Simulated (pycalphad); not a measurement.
Computed with pycalphad from the COST 507 light-alloy database (1999), at 1 atm. The data set is of 1999 and partly superseded. Diffusion is slow at the low end, where real alloys seldom reach equilibrium.

### Question
How does the equilibrium phase assembly of Al-6.24Fe-1.94Mn (at.%) change on cooling from 1850 K to 500 K?

### Answer
```csv
T (K),phases above,phases below
1221.5,liquid,AL13FE4 + liquid
987.3,AL13FE4 + liquid,AL13FE4 + AL6MN + liquid
927.5,AL13FE4 + AL6MN + liquid,AL13FE4 + AL6MN + fcc
```
Changes were sought between steps of 25 K, so a narrower field can be missed.

Database names, with the compositions (at.%) that they take in these runs: AL13FE4: Al 76 Fe 20-23 Mn 1-4; AL6MN: Al 86 Fe 6-10 Mn 4-8.
